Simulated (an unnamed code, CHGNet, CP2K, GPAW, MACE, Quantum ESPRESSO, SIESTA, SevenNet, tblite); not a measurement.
# Ge(100) slab, H on the bottom face, dimerised (64 atoms) in CP2K, part 2 of 3

Wanted: CP2K inputs and outputs for Ge(100) slab, H on the bottom face, dimerised (64 atoms), checked against a plane-wave reference.

Program: CP2K 2026.2; the method stands at each step. Banners, paths, timers and routine set-up lines are dropped from the logs unmarked, and long logs keep their key lines alone; longer cuts are marked.

So far. Step 2 (PBE, DZVP-MOLOPT-SR, 450/50 Ry, diagonalisation): Forces lie 8.4 % from the reference's. Step 3 (PBE, TZVP-MOLOPT (SR for Ge), 450/50 Ry …): Against the first run (8.4 %), the force difference from the reference is 5.3 %, with 912 basis functions against 704: the larger basis brings the forces nearer.

### 4. PBE, SZV-MOLOPT-SR, 450/50 Ry, diagonalisation

Method: Kohn-Sham DFT, PBE, GTH-PBE pseudopotentials, Gaussian and plane waves, SZV-MOLOPT-SR-GTH, diagonalisation.

input.inp reads:

```
&GLOBAL
  PROJECT cell
  RUN_TYPE ENERGY_FORCE
  PRINT_LEVEL LOW
&END GLOBAL
&FORCE_EVAL
  METHOD QS
  &DFT
    BASIS_SET_FILE_NAME BASIS_MOLOPT
    POTENTIAL_FILE_NAME GTH_POTENTIALS
    &MGRID
      CUTOFF 450
      REL_CUTOFF 50
    &END MGRID
    &QS
      EPS_DEFAULT 1.0E-12
    &END QS
    &SCF
      SCF_GUESS ATOMIC
      EPS_SCF 1.0E-06
      MAX_SCF 200
      ADDED_MOS 26
      &DIAGONALIZATION
        ALGORITHM STANDARD
      &END DIAGONALIZATION
      &SMEAR ON
        METHOD FERMI_DIRAC
        ELECTRONIC_TEMPERATURE [K] 580
      &END SMEAR
      &MIXING
        METHOD BROYDEN_MIXING
        ALPHA 0.15
        NBROYDEN 8
      &END MIXING
      &PRINT
        &RESTART OFF
        &END RESTART
      &END PRINT
    &END SCF
    &XC
      &XC_FUNCTIONAL PBE
      &END XC_FUNCTIONAL
    &END XC
    &PRINT
      &MULLIKEN ON
      &END MULLIKEN
      &LOWDIN ON
      &END LOWDIN
      &MO ON
        EIGENVALUES T
        OCCUPATION_NUMBERS T
        MO_INDEX_RANGE 93 116
        &EACH
          QS_SCF 0
        &END EACH
        ADD_LAST NUMERIC
      &END MO
    &END PRINT
  &END DFT
  &SUBSYS
    &CELL
      A 16.00324 0.00000 0.00000
      B 0.00000 8.00162 0.00000
      C 0.00000 0.00000 17.95585
    &END CELL
    &COORD
[... 64 atom lines left out: the same atoms as in the first run ...]
    &END COORD
    &KIND Ge
      BASIS_SET SZV-MOLOPT-SR-GTH-q4
      POTENTIAL GTH-PBE-q4
    &END KIND
    &KIND H
      BASIS_SET SZV-MOLOPT-SR-GTH-q1
      POTENTIAL GTH-PBE-q1
    &END KIND
  &END SUBSYS
  &PRINT
    &FORCES ON
    &END FORCES
  &END PRINT
&END FORCE_EVAL
```

Started as:

```bash
$ OMP_NUM_THREADS=1 cp2k.psmp -i input.inp > output.txt
```

Numbers of over 12 decimals in the logs are rounded to 6 here.

The log of the run:

```text
CP2K| version string:                                       CP2K version 2026.2
 CP2K| Input file name                                                 input.inp
 GLOBAL| Basis set file name                                        BASIS_MOLOPT
 GLOBAL| Potential file name                                      GTH_POTENTIALS
 GLOBAL| Run type                                                   ENERGY_FORCE
 GLOBAL| Total number of message passing processes                             1
 GLOBAL| Number of threads for this process                                    1
[... lines left out ...]
                        Smear method:                                FERMI_DIRAC
[... lines left out ...]
 Number of electrons:                                                        208
[... lines left out ...]
  Step     Update method    Convergence         Total energy    Change
[... lines left out ...]
  *** SCF run converged in    37 steps ***
[... lines left out ...]
  Fermi energy:                                                 0.069147
  Total energy:                                              -195.117606
  Total energy (extrapolated to T->0):                       -195.115215
[... lines left out ...]
 MO| E(Fermi):            0.069147 a.u.          1.881577 eV
[... lines left out ...]
       2     Ge       1          4.005638                             -0.005638
       3     Ge       1          4.010668                             -0.010668
[...]
# Total charge                            208.000000                 -0.000000
 !-----------------------------------------------------------------------------!
 LOWDIN POPULATION ANALYSIS
 #  Atom  Element  Kind  Atomic population                           Net charge
[...]
63     H        2          1.012567                             -0.012567
      64     H        2          1.007898                             -0.007898
 # Total charge                            208.000000                 -0.000000
 ENERGY| Total FORCE_EVAL ( QS ) energy [hartree]           -195.117610
 FORCES| Atomic forces [hartree/bohr]
 FORCES|   Atom     x               y               z               |f|
 FORCES|      1  4.21246581E-03 -1.41651585E-02  4.24547302E-03   1.53759756E-02
 FORCES|      2 -8.61033572E-03  5.41664801E-03  1.81061718E-03   1.03322936E-02
 FORCES|      3  6.17841265E-03 -4.62892067E-03 -6.00124569E-03   9.77827384E-03
[...]
FORCES|     63 -2.35126910E-04 -1.73915263E-02  1.24182394E-03   1.74373908E-02
 FORCES|     64  1.00816979E-03  3.61020581E-03 -5.96744385E-03   7.04701203E-03
 FORCES| Sum    -3.04498718E-06 -2.11954533E-06  5.02578390E-06
 FORCES| Total atomic force                                       6.24683305E-06
```

Against the reference:

* r.m.s. force component: 0.763 eV/Å
* r.m.s. difference of force components: 323.4 meV/Å
* longest difference of force vectors: 1001 meV/Å
* force difference over r.m.s. force: 52.87 %
* slope of forces against the reference's: 1.138
* correlation of force components: 0.9124

This is a coarse setting, run to see what it loses.

Against the first run (8.4 %), the force difference from the reference is 53 %, with 208 basis functions against 704: the smaller basis costs accuracy.

The difference per atom is largest on H (0.89 eV/Å on average, against 0.35 on Ge).

### 5. PBE, DZVP-MOLOPT-SR, 450/70 Ry, diagonalisation

Method: Kohn-Sham DFT, PBE, GTH-PBE pseudopotentials, Gaussian and plane waves, DZVP-MOLOPT-SR-GTH, diagonalisation.

Changes to input.inp since step 4:

```diff
@@ -12,3 +12,3 @@
       CUTOFF 450
-      REL_CUTOFF 50
+      REL_CUTOFF 70
     &END MGRID
@@ -69,3 +69,3 @@
     &KIND Ge
-      BASIS_SET SZV-MOLOPT-SR-GTH-q4
+      BASIS_SET DZVP-MOLOPT-SR-GTH-q4
       POTENTIAL GTH-PBE-q4
@@ -73,3 +73,3 @@
     &KIND H
-      BASIS_SET SZV-MOLOPT-SR-GTH-q1
+      BASIS_SET DZVP-MOLOPT-SR-GTH-q1
       POTENTIAL GTH-PBE-q1
```

Started as:

```bash
$ OMP_NUM_THREADS=2 cp2k.psmp -i input.inp > output.txt
```

The log of the run:

```text
CP2K| version string:                                       CP2K version 2026.2
 CP2K| Input file name                                                 input.inp
 GLOBAL| Basis set file name                                        BASIS_MOLOPT
 GLOBAL| Potential file name                                      GTH_POTENTIALS
[... lines left out ...]
                        Smear method:                                FERMI_DIRAC
[... lines left out ...]
 Number of electrons:                                                        208
[... lines left out ...]
  Step     Update method    Convergence         Total energy    Change
[... lines left out ...]
  *** SCF run converged in    33 steps ***
[... lines left out ...]
  Fermi energy:                                                -0.0071756
  Total energy:                                              -196.970722
  Total energy (extrapolated to T->0):                       -196.966900
[... lines left out ...]
 MO| E(Fermi):           -0.007176 a.u.         -0.195258 eV
[... lines left out ...]
      63     H        2          1.214994                             -0.214994
      64     H        2          1.230152                             -0.230152
 # Total charge                            208.000000                  0.000000
 ENERGY| Total FORCE_EVAL ( QS ) energy [hartree]           -196.970706
 FORCES| Atomic forces [hartree/bohr]
 FORCES|   Atom     x               y               z               |f|
 FORCES|      1  3.13867868E-03 -1.25167532E-02  5.25791910E-03   1.39343506E-02
 FORCES|      2 -5.60388159E-03  4.82943507E-03  4.54558417E-03   8.68269932E-03
 FORCES|      3  4.00677889E-03 -4.23731249E-03 -2.06249898E-03   6.18570903E-03
[...]
FORCES|     63 -2.88883800E-04 -2.12490761E-03 -5.67354976E-03   6.06529909E-03
 FORCES|     64  9.55188050E-04 -9.35148120E-03 -1.23097195E-02   1.54884402E-02
 FORCES| Sum    -1.85358150E-06 -1.72287258E-06  2.78026260E-06
 FORCES| Total atomic force                                       3.75950986E-06
```

Numbers from this run, and their distance from the reference:

| Item | Value |
| --- | --- |
| r.m.s. force component | 0.5963 eV/Å |
| r.m.s. difference of force components | 51.4 meV/Å |
| longest difference of force vectors | 180.6 meV/Å |
| force difference over r.m.s. force | 8.402 % |
| slope of forces against the reference's | 0.9715 |
| correlation of force components | 0.9967 |
| energy less the same-level run's | 0 meV/atom |
| r.m.s. force difference from the same-level run | 0 meV/Å |

Against the first run (8.4 %), the force difference from the reference is 8.4 %: the change moves forces by under 0.01 meV/Å r.m.s., so most of the difference comes from elsewhere.

### 6. PBE, DZVP-MOLOPT-SR, 630/50 Ry, diagonalisation

Method: Kohn-Sham DFT, PBE, GTH-PBE pseudopotentials, Gaussian and plane waves, DZVP-MOLOPT-SR-GTH, diagonalisation.

Changes to input.inp since step 5:

```diff
@@ -11,4 +11,5 @@
     &MGRID
-      CUTOFF 450
-      REL_CUTOFF 70
+      CUTOFF 630
+      REL_CUTOFF 50
+      NGRIDS 5
     &END MGRID
@@ -65,5 +66,6 @@
     &END CELL
-    &COORD
-[... 64 atom lines left out: the same atoms as in the first run ...]
-    &END COORD
+    &TOPOLOGY
+      COORD_FILE_NAME structure.xyz
+      COORD_FILE_FORMAT XYZ
+    &END TOPOLOGY
     &KIND Ge
```

structure.xyz reads:

```xyz
64

[... 64 atom lines left out: the same atoms as in the first run ...]
```

The log of the run:

```text
CP2K| version string:                                       CP2K version 2026.2
 CP2K| Input file name                                                 input.inp
 GLOBAL| Basis set file name                                        BASIS_MOLOPT
 GLOBAL| Potential file name                                      GTH_POTENTIALS
 GLOBAL| Run type                                                   ENERGY_FORCE
 GLOBAL| Total number of message passing processes                             1
 GLOBAL| Number of threads for this process                                    2
[... lines left out ...]
                        Smear method:                                FERMI_DIRAC
[... lines left out ...]
 Number of electrons:                                                        208
[... lines left out ...]
  Step     Update method    Convergence         Total energy    Change
[... lines left out ...]
  *** SCF run converged in    33 steps ***
[... lines left out ...]
  Fermi energy:                                                -0.0071756
  Total energy:                                              -196.970722
  Total energy (extrapolated to T->0):                       -196.966900
[... lines left out ...]
 MO| E(Fermi):           -0.007176 a.u.         -0.195258 eV
[... lines left out ...]
       2     Ge       1          4.068628                             -0.068628
       3     Ge       1          3.973672                              0.026328
[...]
# Total charge                            208.000000                  0.000000
 !-----------------------------------------------------------------------------!
 LOWDIN POPULATION ANALYSIS
 #  Atom  Element  Kind  Atomic population                           Net charge
[...]
63     H        2          1.214994                             -0.214994
      64     H        2          1.230152                             -0.230152
 # Total charge                            208.000000                  0.000000
 ENERGY| Total FORCE_EVAL ( QS ) energy [hartree]           -196.970706
 FORCES| Atomic forces [hartree/bohr]
 FORCES|   Atom     x               y               z               |f|
 FORCES|      1  3.13870593E-03 -1.25167539E-02  5.25790853E-03   1.39343534E-02
 FORCES|      2 -5.60386314E-03  4.82941954E-03  4.54557229E-03   8.68267255E-03
 FORCES|      3  4.00678524E-03 -4.23732124E-03 -2.06247185E-03   6.18571010E-03
[...]
FORCES|     63 -2.88573630E-04 -2.12434898E-03 -5.67420646E-03   6.06570295E-03
 FORCES|     64  9.55874530E-04 -9.35109186E-03 -1.23094041E-02   1.54879968E-02
 FORCES| Sum     8.06769203E-07 -3.01391632E-07 -5.42755404E-07
 FORCES| Total atomic force                                       1.01798668E-06
```

Against the reference:

```yaml
r_m_s_force_component: 0.5963 eV/Å
r_m_s_difference_of_force_components: 51.4 meV/Å
longest_difference_of_force_vectors: 180.6 meV/Å
force_difference_over_r_m_s_force: 8.402 %
slope_of_forces_against_the_reference_s: 0.9715
correlation_of_force_components: 0.9967
energy_less_the_same_level_run_s: -0.0001 meV/atom
r_m_s_force_difference_from_the_same_level_run: 0.012 meV/Å
```

Against the first run (8.4 %), the force difference from the reference is 8.4 %: the change moves forces by 0.012 meV/Å r.m.s., so most of the difference comes from elsewhere.

### 7. LDA, DZVP-MOLOPT-SR, 450/50 Ry, diagonalisation

Method: Kohn-Sham DFT, LDA, GTH-PADE pseudopotentials, Gaussian and plane waves, DZVP-MOLOPT-SR-GTH, diagonalisation.

Changes to input.inp since step 6:

```diff
@@ -11,5 +11,4 @@
     &MGRID
-      CUTOFF 630
+      CUTOFF 450
       REL_CUTOFF 50
-      NGRIDS 5
     &END MGRID
@@ -41,3 +40,3 @@
     &XC
-      &XC_FUNCTIONAL PBE
+      &XC_FUNCTIONAL PADE
       &END XC_FUNCTIONAL
@@ -66,9 +65,33 @@
     &END CELL
-    &TOPOLOGY
-      COORD_FILE_NAME structure.xyz
-      COORD_FILE_FORMAT XYZ
-    &END TOPOLOGY
+    &COORD
+      SCALED
+      Ge 0.12606 0.25051 0.32667
+      Ge 0.00215 0.24699 0.40412
+      Ge 0.00001 0.49928 0.48454
+      Ge 0.12589 0.00659 0.56246
+      Ge 0.12593 0.25153 0.64358
+      Ge 0.00063 0.35203 0.71933
+      Ge 0.12772 0.74774 0.32805
+      Ge 0.00098 0.75147 0.40564
+      Ge 0.99898 0.99893 0.48554
+      Ge 0.12876 0.50427 0.56212
+      Ge 0.12362 0.74897 0.64748
+      Ge 0.00530 0.65008 0.68293
+      Ge 0.37787 0.25327 0.32580
+      Ge 0.25037 0.24618 0.40739
+      Ge 0.25142 0.49782 0.48540
+      Ge 0.37732 0.99927 0.56427
+      Ge 0.37704 0.24972 0.64440
+      Ge 0.25069 0.34604 0.68388
+      Ge 0.37836 0.75067 0.32814
+      Ge 0.25399 0.75231 0.40502
+[... 40 atom lines left out ...]
+      H 0.87511 0.09533 0.27900
+      H 0.87346 0.40538 0.27801
+      H 0.87516 0.90082 0.28180
+      H 0.87623 0.59492 0.28067
+    &END COORD
     &KIND Ge
       BASIS_SET DZVP-MOLOPT-SR-GTH-q4
-      POTENTIAL GTH-PBE-q4
+      POTENTIAL GTH-PADE-q4
     &END KIND
@@ -76,3 +99,3 @@
       BASIS_SET DZVP-MOLOPT-SR-GTH-q1
-      POTENTIAL GTH-PBE-q1
+      POTENTIAL GTH-PADE-q1
     &END KIND
```

The log of the run:

```text
CP2K| version string:                                       CP2K version 2026.2
 CP2K| Input file name                                                 input.inp
 GLOBAL| Basis set file name                                        BASIS_MOLOPT
 GLOBAL| Potential file name                                      GTH_POTENTIALS
[... lines left out ...]
                        Smear method:                                FERMI_DIRAC
[... lines left out ...]
 Number of electrons:                                                        208
[... lines left out ...]
  Step     Update method    Convergence         Total energy    Change
[... lines left out ...]
  *** SCF run converged in    33 steps ***
[... lines left out ...]
  Fermi energy:                                                -0.018663
  Total energy:                                              -199.812329
  Total energy (extrapolated to T->0):                       -199.808573
[... lines left out ...]
 MO| E(Fermi):           -0.018663 a.u.         -0.507836 eV
[... lines left out ...]
      63     H        2          1.197127                             -0.197127
      64     H        2          1.213756                             -0.213756
 # Total charge                            208.000000                  0.000000
 ENERGY| Total FORCE_EVAL ( QS ) energy [hartree]           -199.812322
 FORCES| Atomic forces [hartree/bohr]
 FORCES|   Atom     x               y               z               |f|
 FORCES|      1  2.46577577E-03 -1.24225896E-02  9.78353633E-03   1.60036985E-02
 FORCES|      2 -5.35933489E-03  4.76844218E-03  4.56449072E-03   8.50265175E-03
 FORCES|      3  3.70660529E-03 -3.68803265E-03 -1.65360005E-03   5.48405878E-03
[...]
FORCES|     63 -1.71002958E-04 -5.34819479E-03 -1.38929313E-03   5.52834197E-03
 FORCES|     64  1.02404779E-03 -5.89206628E-03 -7.64082891E-03   9.70295756E-03
 FORCES| Sum    -1.26589895E-08  6.16711324E-09 -4.21261211E-08
 FORCES| Total atomic force                                       4.44172644E-08
```

Against the reference:

| Property | Result |
| --- | --- |
| r.m.s. force component | 0.5283 eV/Å |
| r.m.s. difference of force components | 178.4 meV/Å |
| longest difference of force vectors | 745.2 meV/Å |
| force difference over r.m.s. force | 29.16 % |
| slope of forces against the reference's | 0.8303 |
| correlation of force components | 0.9616 |

Against the first run (8.4 %), the force difference from the reference is 29 %; the model has changed, so this is no error of the program alone.

### 8. PBE, DZVP-MOLOPT-SR, 225/50 Ry, diagonalisation

Method: Kohn-Sham DFT, PBE, GTH-PBE pseudopotentials, Gaussian and plane waves, DZVP-MOLOPT-SR-GTH, diagonalisation.

Changes to input.inp since step 7:

```diff
@@ -11,3 +11,3 @@
     &MGRID
-      CUTOFF 450
+      CUTOFF 225
       REL_CUTOFF 50
@@ -40,3 +40,3 @@
     &XC
-      &XC_FUNCTIONAL PADE
+      &XC_FUNCTIONAL PBE
       &END XC_FUNCTIONAL
@@ -71,3 +71,3 @@
       BASIS_SET DZVP-MOLOPT-SR-GTH-q4
-      POTENTIAL GTH-PADE-q4
+      POTENTIAL GTH-PBE-q4
     &END KIND
@@ -75,3 +75,3 @@
       BASIS_SET DZVP-MOLOPT-SR-GTH-q1
-      POTENTIAL GTH-PADE-q1
+      POTENTIAL GTH-PBE-q1
     &END KIND
```

Started as:

```bash
$ OMP_NUM_THREADS=1 cp2k.psmp -i input.inp > output.txt
```

The log of the run:

```text
CP2K| version string:                                       CP2K version 2026.2
 CP2K| Input file name                                                 input.inp
 GLOBAL| Basis set file name                                        BASIS_MOLOPT
 GLOBAL| Potential file name                                      GTH_POTENTIALS
[... lines left out ...]
                        Smear method:                                FERMI_DIRAC
[... lines left out ...]
 Number of electrons:                                                        208
[... lines left out ...]
  Step     Update method    Convergence         Total energy    Change
[... lines left out ...]
  *** SCF run converged in    33 steps ***
[... lines left out ...]
  Fermi energy:                                                -0.00717617
  Total energy:                                              -196.970732
  Total energy (extrapolated to T->0):                       -196.966910
[... lines left out ...]
 MO| E(Fermi):           -0.007176 a.u.         -0.195273 eV
[... lines left out ...]
      63     H        2          1.214994                             -0.214994
      64     H        2          1.230152                             -0.230152
 # Total charge                            208.000000                  0.000000
 ENERGY| Total FORCE_EVAL ( QS ) energy [hartree]           -196.970715
 FORCES| Atomic forces [hartree/bohr]
 FORCES|   Atom     x               y               z               |f|
 FORCES|      1  3.13983913E-03 -1.25125125E-02  5.25715873E-03   1.39305161E-02
 FORCES|      2 -5.60459360E-03  4.82895027E-03  4.54563963E-03   8.68291827E-03
 FORCES|      3  4.00624235E-03 -4.23784426E-03 -2.06145300E-03   6.18537713E-03
[...]
FORCES|     63  5.98440165E-05 -2.25990425E-03 -5.75625171E-03   6.18426894E-03
 FORCES|     64  1.11276551E-03 -9.61153320E-03 -1.23151201E-02   1.56614814E-02
 FORCES| Sum     4.37208844E-04  4.92989378E-04  3.31103029E-04
 FORCES| Total atomic force                                       7.37441059E-04
```

Compared with the plane-wave run:

* r.m.s. force component: 0.5966 eV/Å
* r.m.s. difference of force components: 51.96 meV/Å
* longest difference of force vectors: 180.7 meV/Å
* force difference over r.m.s. force: 8.493 %
* slope of forces against the reference's: 0.9719
* correlation of force components: 0.9966
* energy less the same-level run's: -0.0042 meV/atom
* r.m.s. force difference from the same-level run: 5.545 meV/Å

This is a coarse setting, run to see what it loses.

Against the first run (8.4 %), the force difference from the reference is 8.5 %: the change moves forces by 5.5 meV/Å r.m.s., so most of the difference comes from elsewhere.

[end of part 2 of 3]

[Also dropped from logs without a mark: logging warnings of Python, and SIESTA's first energy breakdown and zero terms.]

[Logs are printed without paths, hosts, clocks, repeated set-up lines and the standing remarks that a program may print on its own settings, such as how far it seeks lower states.]

[Hosts, paths, dates, database ids (printed as entryN), source tags and the programs' standing remarks are cut or masked in the printed files.]

[This study's Quantum ESPRESSO runs used version 7.5.]
